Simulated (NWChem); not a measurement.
```csv
,SMILES,formula,geometry optimised at
A,O(C#N)B(F)C,C2H3BFNO,PBE0/def2-SVP
B,C=C1OCB1F,C3H4BFO,B3LYP/6-31G* (spherical d)
C,B1(F)CC(C1)=O,C3H4BFO,B3LYP/6-31G* (spherical d)
D,CC#CB(O)F,C3H4BFO,B3LYP/6-31G* (spherical d)
```

Problem. Rank by dipole moment, lowest first, as NWChem gives it at B3LYP/def2-TZVP. Flexible species stand in one conformer each, which need not be the lowest.

Solution. B (0.60 D), D (1.04 D), C (2.01 D), A (4.70 D)
